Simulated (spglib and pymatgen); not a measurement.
SbIrS in Pca2₁

```cif
data_Ir4S4Sb4
_chemical_formula_sum 'Sb4 Ir4 S4'
_space_group_name_H-M_alt 'Pca21'
_space_group_IT_number 29
_space_group_name_Hall 'P 2c -2ac'
_cell_length_a 6.08126
_cell_length_b 6.06713
_cell_length_c 6.08359
_cell_angle_alpha 90.000
_cell_angle_beta 90.000
_cell_angle_gamma 90.000
loop_
_atom_site_label
_atom_site_type_symbol
_atom_site_symmetry_multiplicity
_atom_site_Wyckoff_symbol
_atom_site_fract_x
_atom_site_fract_y
_atom_site_fract_z
_atom_site_occupancy
Sb1 Sb 4 a 0.38009 0.63434 0.38259 1
Ir1 Ir 4 a 0.49023 0.23487 0.49947 1
S1 S 4 a 0.38249 0.12677 0.12014 1
```

Q: How many optical modes are there at Γ, of which symmetry, and which show in IR and Raman spectra?

A: Point group mm2, 12 atoms in the primitive cell, 36 modes. Γ = 9A1 + 9A2 + 9B1 + 9B2. Acoustic: A1 + B1 + B2. IR active: 8A1 + 8B1 + 8B2. Raman active: 8A1 + 9A2 + 8B1 + 8B2. Silent: none. (Labels as in phonopy's character tables, standard setting.)

Coordinates from mp-9270 of the Materials Project (computed, not measured). By spglib and pymatgen, symprec 0.01 Å.
